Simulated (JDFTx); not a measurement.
An input for a modified build of JDFTx (Co(111), CANDLE, water, 1 M KF; bohr, hartree) and the course of its log:

```
lattice \
  4.6946188891 2.3473094351 0.0000000000 \
  0.0000000000 4.0656592077 0.0000000000 \
  0.0000000000 0.0000000000 49.3218518527
coords-type Lattice
ion Co 0.3333333333 0.3333333333 -0.1942921910 0
ion Co 0.6666666667 0.6666666667 -0.1165753150 0
ion Co 0.0000000000 0.0000000000 -0.0388584380 0
ion Co 0.3333333333 0.3333333333 0.0388584380 0
ion Co 0.6666666667 0.6666666667 0.1165753150 0
ion Co 0.0000000000 0.0000000000 0.1942921910 0
ion-species pseudo/co_pbe_v1.2.upf
elec-cutoff 20 100
elec-ex-corr gga-PBE
coulomb-interaction Slab 001
coulomb-truncation-embed 0 0 0
kpoint-folding 12 12 1
elec-smearing Fermi 0.004
elec-n-bands 68
spintype z-spin
elec-initial-magnetization 10.2 no
initial-magnetic-moments Co 1.7 1.7 1.7 1.7 1.7 1.7
elec-initial-charge +0.0534
electronic-scf nIterations 100 energyDiffThreshold 1e-08 mixFraction 0.3
fluid LinearPCM
pcm-variant CANDLE
fluid-solvent H2O
fluid-cation K+ 1
fluid-anion F- 1
fluid-minimize nIterations 400 knormThreshold 1e-11
wavefunction read f0.wfns
elec-initial-eigenvals f0.eigenvals
fluid-initial-state f0.fluidState
dump-name f0_q0.$VAR
dump End State Ecomponents EigStats BandEigs Forces ElecDensity IonicPositions Fillings Kpoints Dtot FluidDebug BoundCharge FluidDensity
```

```
[one cycle in 5 is shown, and the last three; fluid-solver lines are left out]
	FillingsUpdate:  mu: -0.081106765  nElectrons: 102.053400  magneticMoment: [ Abs: 11.31858  Tot: +10.25059 ]
SCF: Cycle:  0   F: -884.299012544771358   dF: +7.859e+00   |Residual|: 9.105e-01   |deigs|: 3.897e-03
	FillingsUpdate:  mu: -0.136514301  nElectrons: 102.053400  magneticMoment: [ Abs: 10.82603  Tot: +10.12958 ]
SCF: Cycle:  5   F: -892.098300118665293   dF: -1.917e-01   |Residual|: 1.510e-01   |deigs|: 4.986e-03
	FillingsUpdate:  mu: -0.153889445  nElectrons: 102.053400  magneticMoment: [ Abs: 11.31939  Tot: +10.20646 ]
SCF: Cycle: 10   F: -892.159968343643641   dF: -3.626e-04   |Residual|: 9.674e-03   |deigs|: 2.691e-03
	FillingsUpdate:  mu: -0.163482421  nElectrons: 102.053400  magneticMoment: [ Abs: 11.37855  Tot: +10.27169 ]
SCF: Cycle: 15   F: -892.160660591037299   dF: +1.355e-06   |Residual|: 1.913e-03   |deigs|: 5.432e-04
	FillingsUpdate:  mu: -0.162720793  nElectrons: 102.053400  magneticMoment: [ Abs: 11.35876  Tot: +10.29036 ]
SCF: Cycle: 20   F: -892.160699076869264   dF: -5.013e-06   |Residual|: 6.885e-04   |deigs|: 1.176e-04
	FillingsUpdate:  mu: -0.162050743  nElectrons: 102.053400  magneticMoment: [ Abs: 11.35808  Tot: +10.28686 ]
SCF: Cycle: 25   F: -892.160700694360798   dF: +8.930e-07   |Residual|: 4.059e-04   |deigs|: 1.667e-04
	FillingsUpdate:  mu: -0.162154460  nElectrons: 102.053400  magneticMoment: [ Abs: 11.35586  Tot: +10.28667 ]
SCF: Cycle: 30   F: -892.160702357062178   dF: +3.092e-07   |Residual|: 2.903e-04   |deigs|: 9.475e-05
	FillingsUpdate:  mu: -0.162159026  nElectrons: 102.053400  magneticMoment: [ Abs: 11.35602  Tot: +10.28641 ]
SCF: Cycle: 35   F: -892.160702842683122   dF: -3.623e-08   |Residual|: 1.445e-04   |deigs|: 3.732e-05
	FillingsUpdate:  mu: -0.162176189  nElectrons: 102.053400  magneticMoment: [ Abs: 11.35609  Tot: +10.28628 ]
SCF: Cycle: 40   F: -892.160702893802977   dF: -3.851e-09   |Residual|: 6.743e-05   |deigs|: 2.380e-05
	FillingsUpdate:  mu: -0.162189471  nElectrons: 102.053400  magneticMoment: [ Abs: 11.35608  Tot: +10.28628 ]
SCF: Cycle: 45   F: -892.160702903552760   dF: -7.312e-08   |Residual|: 2.346e-05   |deigs|: 3.332e-05
	FillingsUpdate:  mu: -0.162187976  nElectrons: 102.053400  magneticMoment: [ Abs: 11.35609  Tot: +10.28628 ]
SCF: Cycle: 50   F: -892.160702837839835   dF: +1.363e-08   |Residual|: 8.139e-05   |deigs|: 5.967e-06
	FillingsUpdate:  mu: -0.162187421  nElectrons: 102.053400  magneticMoment: [ Abs: 11.35609  Tot: +10.28628 ]
SCF: Cycle: 55   F: -892.160702730326420   dF: +3.883e-08   |Residual|: 1.616e-04   |deigs|: 1.161e-05
	FillingsUpdate:  mu: -0.162177753  nElectrons: 102.053400  magneticMoment: [ Abs: 11.35607  Tot: +10.28628 ]
SCF: Cycle: 60   F: -892.160702779613985   dF: +4.107e-08   |Residual|: 1.478e-04   |deigs|: 1.023e-05
	FillingsUpdate:  mu: -0.162183957  nElectrons: 102.053400  magneticMoment: [ Abs: 11.35608  Tot: +10.28628 ]
SCF: Cycle: 65   F: -892.160702736139569   dF: +7.499e-08   |Residual|: 1.499e-04   |deigs|: 2.532e-05
	FillingsUpdate:  mu: -0.162170532  nElectrons: 102.053400  magneticMoment: [ Abs: 11.35608  Tot: +10.28628 ]
SCF: Cycle: 70   F: -892.160702885268847   dF: -1.661e-08   |Residual|: 7.377e-05   |deigs|: 1.512e-05
	FillingsUpdate:  mu: -0.162193833  nElectrons: 102.053400  magneticMoment: [ Abs: 11.35608  Tot: +10.28627 ]
SCF: Cycle: 75   F: -892.160702902992398   dF: -6.779e-08   |Residual|: 3.740e-05   |deigs|: 2.622e-05
	FillingsUpdate:  mu: -0.162180685  nElectrons: 102.053400  magneticMoment: [ Abs: 11.35608  Tot: +10.28628 ]
SCF: Cycle: 80   F: -892.160702898442310   dF: -4.044e-08   |Residual|: 3.376e-05   |deigs|: 1.382e-06
	FillingsUpdate:  mu: -0.162178792  nElectrons: 102.053400  magneticMoment: [ Abs: 11.35608  Tot: +10.28628 ]
SCF: Cycle: 85   F: -892.160702854441297   dF: -2.209e-08   |Residual|: 9.435e-05   |deigs|: 7.041e-06
	FillingsUpdate:  mu: -0.162181339  nElectrons: 102.053400  magneticMoment: [ Abs: 11.35608  Tot: +10.28628 ]
SCF: Cycle: 90   F: -892.160702871545709   dF: -1.221e-07   |Residual|: 7.451e-05   |deigs|: 1.829e-05
	FillingsUpdate:  mu: -0.162189497  nElectrons: 102.053400  magneticMoment: [ Abs: 11.35608  Tot: +10.28628 ]
SCF: Cycle: 95   F: -892.160702898142858   dF: -2.461e-07   |Residual|: 6.695e-05   |deigs|: 2.151e-05
	FillingsUpdate:  mu: -0.162181875  nElectrons: 102.053400  magneticMoment: [ Abs: 11.35608  Tot: +10.28628 ]
SCF: Cycle: 97   F: -892.160702872902561   dF: -1.270e-07   |Residual|: 8.638e-05   |deigs|: 1.471e-05
	FillingsUpdate:  mu: -0.162160899  nElectrons: 102.053400  magneticMoment: [ Abs: 11.35608  Tot: +10.28628 ]
SCF: Cycle: 98   F: -892.160702771997649   dF: +1.009e-07   |Residual|: 1.741e-04   |deigs|: 2.091e-05
	FillingsUpdate:  mu: -0.162191501  nElectrons: 102.053400  magneticMoment: [ Abs: 11.35608  Tot: +10.28628 ]
SCF: Cycle: 99   F: -892.160702848617234   dF: -7.662e-08   |Residual|: 1.088e-04   |deigs|: 3.008e-05
SCF: None of the convergence criteria satisfied after 100 iterations.
IonicMinimize: Iter:   0  F: -892.160702848617234  |grad|_K:  0.000e+00
IonicMinimize: Converged (|grad|_K<1.000000e-04).
```

This run gave no converged result. The loop ran out of cycles short of its threshold. It has stalled and not diverged: the last ten energies span 2e-06 Ha, so the total is near its end, but levels, forces and charges aren't shown converged.
